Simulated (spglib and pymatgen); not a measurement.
Simulated powder pattern, Cu Kα1, λ = 1.54056 Å (kinematic, ideal powder, no thermal factors, no anomalous dispersion; the 14 strongest lines at most, above 1 %, up to 2θ = 90°):

```csv
2θ (°),I/Imax (%)
16.58,100
17.83,21
22.77,35
27.61,100
27.98,54
29.42,45
29.90,44
30.57,43
31.74,32
38.87,47
44.80,47
49.97,23
51.27,21
55.56,17
```

To which candidate does the pattern belong?
(A) TlBr, Fm-3m (No. 225), a = b = c = 6.6841 Å, α = β = γ = 90.00°
(B) Mg3Sb2, P-3m1 (No. 164), a = b = 4.5725 Å, c = 7.2447 Å, α = β = 90.00°, γ = 120.00°
(C) SbBr3, Pnma (No. 62), a = 8.4862 Å, b = 9.9437 Å, c = 6.8742 Å, α = β = γ = 90.00°
(D) TlBr, Pm-3m (No. 221), a = b = c = 3.9999 Å, α = β = γ = 90.00°

C, SbBr3, Pnma (No. 62), a = 8.4862 Å, b = 9.9437 Å, c = 6.8742 Å, α = β = γ = 90.00°

Other candidates: TlBr, DFT-relaxed, Materials Project mp-22875; TlBr, DFT-relaxed, Materials Project mp-568560; Mg3Sb2, DFT-relaxed, Materials Project mp-2646.

Structure: Materials Project mp-570005, relaxed with DFT. By spglib and pymatgen, symprec 0.01 Å.
